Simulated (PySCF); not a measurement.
Gas-phase reaction: GeH2F2 + 3 GeH4 = 2 Ge2H6 + 2 HF

Computed with PySCF and rigid-rotor harmonic-oscillator thermochemistry at 1 bar. † marks an energy on the PBE0/def2-TZVP geometry and frequencies; other levels use their own. All species are closed-shell singlets. Ge: all electrons, no relativistic terms. GeH2F2: computed as isolated molecules; such fragments, hydroxides, amides, oligomers or adducts are transient or little studied in the gas.

```
level               ΔH°(298 K), kJ
------------------  --------------
BLYP/def2-TZVP†                104
HF/def2-TZVP†                  135
PBE/def2-SVP            (withheld)
r2SCAN/def2-TZVP†       (withheld)
ωB97X-V/def2-TZVP†             100
```

Problem. Complete the blanks.

Solution. 
- PBE/def2-SVP, ΔH°(298 K), kJ: 111
- r2SCAN/def2-TZVP†, ΔH°(298 K), kJ: 91
